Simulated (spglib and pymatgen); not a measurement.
Film: TaCrP, Pnma (No. 62), a = 6.2484 Å, b = 3.5141 Å, c = 7.3615 Å, α = β = γ = 90.00°.

Substrate: MgO, Fm-3m (No. 225), a = b = c = 4.1940 Å, α = β = γ = 90.00°; face (111).

How well do low-index faces of TaCrP match MgO (111)? Give a small common cell within about 3 % in length and 1 % in angle.

One answer among several that fit: lattice matching after Zur and McGill, cells up to 250 Å², about 3 % in length and 1 % in angle, strain as put on the film; geometry alone, chemistry at the interface ignored.

```
film face  film meshes  substrate meshes  area (Å²)  side 1 (Å)  side 2 (Å)  angle (°)  strain 1 (%)  strain 2 (%)
---------  -----------  ----------------  ---------  ----------  ----------  ---------  ------------  ------------
(100)                6                20      152.3       10.27       14.83       90.0          -2.6          +0.7
(010)             none                 –          –           –           –          –             –             –
(001)                9                26      198.0       10.69       18.52       90.0          +1.4          -1.2
(110)             none                 –          –           –           –          –             –             –
```

MgO: The structure is the DFT-relaxed one (GGA, GGA+U or r2SCAN) of Materials Project entry mp-1265.

Coordinates from mp-1095419 of the Materials Project (computed, not measured). (spglib and pymatgen; tolerance 0.01 Å.)
